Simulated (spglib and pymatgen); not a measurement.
Lu5(Ge5Ir2)2: one structure

This cell was written in a non-standard basis with a shifted origin.

```yaml
crystal:
  lattice:
    - [0.00000, 0.00000, 4.29471]
    - [12.97807, -12.97807, -4.29471]
    - [0.00000, 12.97807, 0.00000]
  atoms:
    - { symbol: Ge, position: [0.86828, 0.30993, 0.79482] }
    - { symbol: Ge, position: [0.17702, 0.61867, 0.12176] }
    - { symbol: Ge, position: [0.82251, 0.76416, 0.59475] }
    - { symbol: Ge, position: [0.08886, 0.03051, 0.45829] }
    - { symbol: Ge, position: [0.51355, 0.95520, 0.79482] }
    - { symbol: Ge, position: [0.67702, 0.11867, 0.10356] }
    - { symbol: Ge, position: [0.22279, 0.16444, 0.32183] }
    - { symbol: Ge, position: [0.45644, 0.39809, 0.32587] }
    - { symbol: Ge, position: [0.01355, 0.45520, 0.10356] }
    - { symbol: Ge, position: [0.68605, 0.62770, 0.32183] }
    - { symbol: Ge, position: [0.85925, 0.80090, 0.99503] }
    - { symbol: Ge, position: [0.36828, 0.80993, 0.81302] }
    - { symbol: Ge, position: [0.53175, 0.97340, 0.12176] }
    - { symbol: Ge, position: [0.32251, 0.26416, 0.92155] }
    - { symbol: Ge, position: [0.95644, 0.89809, 0.45829] }
    - { symbol: Ge, position: [0.18605, 0.12770, 0.92155] }
    - { symbol: Ge, position: [0.03175, 0.47340, 0.81302] }
    - { symbol: Ge, position: [0.58886, 0.53051, 0.59071] }
    - { symbol: Ge, position: [0.35925, 0.30090, 0.59475] }
    - { symbol: Ge, position: [0.72279, 0.66444, 0.99503] }
    - { symbol: Ir, position: [0.00178, 0.94343, 0.69045] }
    - { symbol: Ir, position: [0.04352, 0.98517, 0.22613] }
    - { symbol: Ir, position: [0.54352, 0.48517, 0.73219] }
    - { symbol: Ir, position: [0.50178, 0.44343, 0.18439] }
    - { symbol: Ir, position: [0.76962, 0.71127, 0.22613] }
    - { symbol: Ir, position: [0.27568, 0.21733, 0.69045] }
    - { symbol: Ir, position: [0.77568, 0.71733, 0.73219] }
    - { symbol: Ir, position: [0.26962, 0.21127, 0.18439] }
    - { symbol: Lu, position: [0.34872, 0.79037, 0.45829] }
    - { symbol: Lu, position: [0.02265, 0.96430, 0.95829] }
    - { symbol: Lu, position: [0.13853, 0.58018, 0.45829] }
    - { symbol: Lu, position: [0.40677, 0.84842, 0.22653] }
    - { symbol: Lu, position: [0.19658, 0.63823, 0.80615] }
    - { symbol: Lu, position: [0.63853, 0.08018, 0.69005] }
    - { symbol: Lu, position: [0.90677, 0.34842, 0.45829] }
    - { symbol: Lu, position: [0.84872, 0.29037, 0.11043] }
    - { symbol: Lu, position: [0.69658, 0.13823, 0.45829] }
    - { symbol: Lu, position: [0.52265, 0.46430, 0.95829] }
```

Determine the space group and list the independent atoms.

Tetragonal, point group 4/mmm, Pearson symbol tP38; the primitive cell holds 38 atoms. Sites, in one of the equivalent choices of origin:

Space group P4/mbm (No. 127); a = b = 12.978 Å, c = 4.295 Å, α = β = γ = 90.00°

| atom | site | symmetry | x | y | z |
|---|---|---|---|---|---|
| Lu | 2a | 4/m.. | 0.0000 | 0.0000 | 0.0000 |
| Lu | 4h | m.2m | 0.1739 | 0.3261 | 0.5000 |
| Lu | 4h | m.2m | 0.3841 | 0.1159 | 0.5000 |
| Ge | 4g | m.2m | 0.0662 | 0.4338 | 0.0000 |
| Ge | 8i | m.. | 0.2001 | 0.1634 | 0.0000 |
| Ge | 8j | m.. | 0.0091 | 0.1544 | 0.5000 |
| Ir | 8i | m.. | 0.0209 | 0.2470 | 0.0000 |

The structure is the DFT-relaxed one (GGA, GGA+U or r2SCAN) of Materials Project entry mp-1196530. Analysis: spglib and pymatgen, 0.01 Å.
